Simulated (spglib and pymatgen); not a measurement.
An unreduced description of a crystal follows.

```xyz
24
Lattice="-1.1151 0.6237 -7.5188 -3.9545 1.2634 8.4271 4.5666 12.1103 0.3273" Properties=species:S:1:pos:R:3 pbc="T T T"
Hg    -1.4482     3.7472    -0.9181
Hg    -1.2231     2.5537     2.8175
Hg    -1.8587     9.7672     0.8456
Hg    -0.9687    10.3370     4.6288
I     -2.0027     8.2785     3.1348
I     -1.3042     5.2359    -3.2073
I     -2.0565     1.4506     0.4582
I     -0.1354    11.4402     6.9881
N     -3.9224     2.5590     4.3031
N      0.1989     8.0604    -0.6860
N     -3.5058     5.4540     0.6135
N      1.7305    10.3317     3.1432
O      0.4837    10.1358    -3.4082
O     -3.7906     3.3786     3.3358
O      0.6235     8.7161     0.3212
O      0.7552     4.2708     0.3866
O     -2.2768     5.3995     0.9299
O     -1.0518     1.2690    -3.4623
O     -2.8154     4.1746     7.1251
O      0.7769    11.1167     2.8466
O      1.6994    10.9820    -5.0373
O      1.0075     7.3565    -1.3675
O     -2.9688     1.7740     4.5997
O     -1.0301     8.1150    -1.0024
```

Q: What is the symmetry of this crystal? Give space group, standard cell and sites.

A: Orthorhombic, point group mmm, Pearson symbol oP24; the primitive cell holds 24 atoms. Sites, in one of the equivalent choices of origin:

Space group Pnma (No. 62); a = 7.6265 Å, b = 5.4852 Å, c = 12.9468 Å, α = β = γ = 90.00°

```json
[
 {"atom": "Hg", "site": "4c", "symmetry": ".m.", "x": "0.0778", "y": "0.7500", "z": "0.2136"},
 {"atom": "I", "site": "4c", "symmetry": ".m.", "x": "0.1131", "y": "0.2500", "z": "0.6066"},
 {"atom": "N", "site": "4c", "symmetry": ".m.", "x": "0.4375", "y": "0.2500", "z": "0.3566"},
 {"atom": "O", "site": "8d", "symmetry": "1", "x": "0.3725", "y": "0.0490", "z": "0.3868"},
 {"atom": "O", "site": "4c", "symmetry": ".m.", "x": "0.0689", "y": "0.2500", "z": "0.2043"}
]
```

Structure: Materials Project mp-557250, relaxed with DFT. By spglib and pymatgen, symprec 0.01 Å.
